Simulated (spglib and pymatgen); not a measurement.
```yaml
crystal:
  lattice:
    - [6.27133, 0.00000, 0.00000]
    - [0.00000, 6.27133, 0.00000]
    - [0.00000, 0.00000, 6.27133]
  atoms:
    - { symbol: Fe, position: [0.50000, 0.50000, 0.00000] }
    - { symbol: Fe, position: [0.00000, 0.50000, 0.50000] }
    - { symbol: Fe, position: [0.00000, 0.00000, 0.00000] }
    - { symbol: Fe, position: [0.50000, 0.00000, 0.50000] }
    - { symbol: Te, position: [0.13193, 0.86807, 0.36807] }
    - { symbol: Te, position: [0.86807, 0.13193, 0.63193] }
    - { symbol: Te, position: [0.36807, 0.13193, 0.86807] }
    - { symbol: Te, position: [0.63193, 0.86807, 0.13193] }
    - { symbol: Te, position: [0.63193, 0.63193, 0.63193] }
    - { symbol: Te, position: [0.36807, 0.36807, 0.36807] }
    - { symbol: Te, position: [0.86807, 0.36807, 0.13193] }
    - { symbol: Te, position: [0.13193, 0.63193, 0.86807] }
```

### Question
Convert this structure to an XYZ file.

### Answer

```xyz
12
Lattice="6.2713 0.0000 0.0000 0.0000 6.2713 0.0000 0.0000 0.0000 6.2713" Properties=species:S:1:pos:R:3 pbc="T T T"
Fe     3.1357     3.1357     0.0000
Fe     0.0000     3.1357     3.1357
Fe     0.0000     0.0000     0.0000
Fe     3.1357     0.0000     3.1357
Te     0.8274     5.4440     2.3083
Te     5.4440     0.8274     3.9630
Te     2.3083     0.8274     5.4440
Te     3.9630     5.4440     0.8274
Te     3.9630     3.9630     3.9630
Te     2.3083     2.3083     2.3083
Te     5.4440     2.3083     0.8274
Te     0.8274     3.9630     5.4440
```

Structure: Materials Project mp-1102002, relaxed with DFT. Worked out with spglib and pymatgen to 0.01 Å.
